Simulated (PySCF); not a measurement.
Gas-phase reaction: C₂H₂ (acetylene) + 6 H ⇌ 2 CH₄

Energies from PySCF, thermal terms from the rigid-rotor harmonic-oscillator model, ideal gas at 1 bar. The comparison is the NASA 1993 polynomial table, which mixes measured and estimated data. † marks an energy on the PBE0/def2-TZVP geometry and frequencies. Open shells (unrestricted): H (multiplicity 2); the rest are closed-shell singlets. B3LYP is the form with VWN-RPA correlation.

B3LYP/def2-TZVP† gives ΔH°(298 K) = -1694.6 kJ.

Question: What does BLYP/def2-TZVP† give, and where does the table lie?

Answer: BLYP/def2-TZVP†: -1654.8 kJ. Table: -1685.4 kJ.
